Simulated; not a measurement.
Input and output of a self-consistent single point for Rb2LiMoF6 (Fm-3m, 10 atoms in the cell) (unnamed code).

Level of theory: RPBE, default PAW files made with PBE (plane waves; the unnamed code).

```yaml
crystal:
  lattice:
    - [0.00000, 4.25075, 4.25075]
    - [4.25075, 0.00000, 4.25075]
    - [4.25075, 4.25075, 0.00000]
  atoms:
    - { symbol: Rb, position: [0.75000, 0.75000, 0.75000] }
    - { symbol: Rb, position: [0.25000, 0.25000, 0.25000] }
    - { symbol: Li, position: [0.50000, 0.50000, 0.50000] }
    - { symbol: Mo, position: [0.00000, 0.00000, 0.00000], spin: 2.0 }
    - { symbol: F, position: [0.75444, 0.24556, 0.24556] }
    - { symbol: F, position: [0.24556, 0.75444, 0.75444] }
    - { symbol: F, position: [0.24556, 0.75444, 0.24556] }
    - { symbol: F, position: [0.75444, 0.24556, 0.75444] }
    - { symbol: F, position: [0.24556, 0.24556, 0.75444] }
    - { symbol: F, position: [0.75444, 0.75444, 0.24556] }
```
(The spins are starting values, not results.)

Reference input (self-consistent single point, DFT, LDA (PW92), plane waves, default PAW files made with PBE): basis.ecutwfc = 420 eV; kpoints.mp_grid.grid = 4 4 4; hamiltonian.xc = lda; hamiltonian.pseudopotentials = {kind: paw} (the program's default PAW files); magnetization.spin_polarized = true; scf.occupations.method = gaussian; scf.occupations.width = 0.01 eV. This run's input differs from it in these lines:

Input for the unnamed code:
```diff
@@ -22,3 +22,3 @@
 hamiltonian:
-  xc: lda
+  xc: rpbe
   pseudopotentials: { kind: paw }
```

Output, abridged:

```
SCF iter   1: F=—  HF=-16594.115790 eV  |F-HF|=—  |Δ(HF+E_count)|=         —  Δρ=6.29e-2 (↑6.29e-2 ↓5.75e-2)  dr2=1.72e1  dr2_m=6.68e-1  M=3.000 μB ∫|m|=3.093 μB  β_m=0.30  ethr=3.10e-3  ⟨swp⟩=7.5  Hψ=3305  notcnv=0  defer=3
Mixer restart at iter 1: flushing history
all-band conjugate gradients solve this SCF's bands
preconditioner: auto → Resta (q_TF=auto, 2.432 Å⁻¹)
   [... lines left out ...]
SCF iter   9: F=—  HF=-16588.991054 eV  |F-HF|=—  |Δ(HF+E_count)|=   5.98e-7  Δρ=3.74e-6 (↑3.58e-6 ↓3.74e-6)  dr2=8.15e-8  dr2_m=9.65e-10  M=3.000 μB ∫|m|=3.106 μB  β_m=0.99  ethr=1.99e-9  ⟨swp⟩=2.0  Hψ=1345  notcnv=0  defer=85
SCF iter  10: F=-16588.991054 eV  HF=-16588.991054 eV  |F-HF|=2.84e-9  |Δ(HF+E_count)|=   5.16e-8  Δρ=8.84e-7 (↑6.24e-7 ↓8.84e-7)  dr2=3.45e-9  dr2_m=5.50e-11  M=3.000 μB ∫|m|=3.106 μB  ethr=1.06e-10  ⟨swp⟩=11.5  Hψ=3891  notcnv=0
SCF 1 converged in 10 iterations: F = -16588.991054 eV  dr2 = 3.45e-9
Magnetization: 3.0000 μB (40.0000 up, 37.0000 down)
Absolute magnetization: 3.1145 μB (∫|ρ↑−ρ↓|, with the PAW one-centre terms)
Spin contamination: 0.0080 ħ² per cell (⟨S²⟩ above its minimum at these occupations)
Per-site moments (μB) at R_I (Å): [(0.0012238620953642502, 1.2399645604336058), (0.0012238620953640051, 1.2399645604336058), (-0.0009732860787604408, 0.8922887343149999), (1.7213008999698274, 0.861147703185), (0.03933461863553397, 0.861147703185), [...]
Free energy (F): -16588.991054 eV
Internal energy: -16588.991054 eV  (E = F + TS)
E sigma→0 (E₀):  -16588.991054 eV
Fermi energy:    7.792978 eV
--- Forces (eV/Å), atoms counted from 1 ---
  atom   1  Rb    -0.00000000     0.00000000    -0.00000000
   [... lines left out ...]
  atom  10  F      0.00000000     0.00000000     0.02672659
--- Stress (GPa, compression-positive) ---
        2.811487      -0.000000       0.000000
       -0.000000       2.811487       0.000000
       -0.000000       0.000000       2.811487
  P = ⅓ Tr σ = 2.8115 GPa (28.115 kbar)
  The stress holds the Pulay correction. Without it, at fixed plane waves, as pw.x and ABINIT print it: P = 2.4332 GPa
```

The run converged in 10 iterations. Against the reference run the pressure goes from -7.63 to 2.81 GPa, the largest force goes from 0.564 to 0.027 eV/Å, the gap on the mesh goes from 1.509 to 2.249 eV and the size of the net moment stays at 0.30 μB/atom.

The starting cell comes from a database of computed structures (which also holds hypothetical and non-ambient phases and stackings), without a prior relaxation at this level. With one magnetic atom in the cell only a parallel order is possible. The unnamed code's pressure includes its estimate of the finite-basis (Pulay) stress.
